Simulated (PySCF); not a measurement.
Gas-phase reaction: CH₂FCF₃ + HF ⇌ C₂HF₅ + 2 H

Energies from PySCF, thermal terms from the rigid-rotor harmonic-oscillator model, ideal gas at 1 bar. † marks an energy on the PBE0/def2-TZVP geometry and frequencies; other levels use their own. CCSD(T) freezes the core. 6-31G* has spherical d functions here. Open shells (unrestricted): H (multiplicity 2); the rest are closed-shell singlets. B3LYP is the form with VWN-RPA correlation. CCSD(T) isn't extrapolated to the basis-set limit.

```
level              ΔH°(298 K), kJ
-----------------  --------------
B3LYP/def2-TZVP†              493
CCSD(T)/def2-SVP†      (withheld)
HF/6-31G*                     345
PBE0/def2-QZVP†        (withheld)
PBE0/def2-SVP†                440
PBE0/def2-TZVP         (withheld)
LDA/def2-TZVP†                492
```

**Question.** What belongs in the gaps?

**Answer.** 
- CCSD(T)/def2-SVP†, ΔH°(298 K), kJ: 456
- PBE0/def2-QZVP†, ΔH°(298 K), kJ: 480
- PBE0/def2-TZVP, ΔH°(298 K), kJ: 471
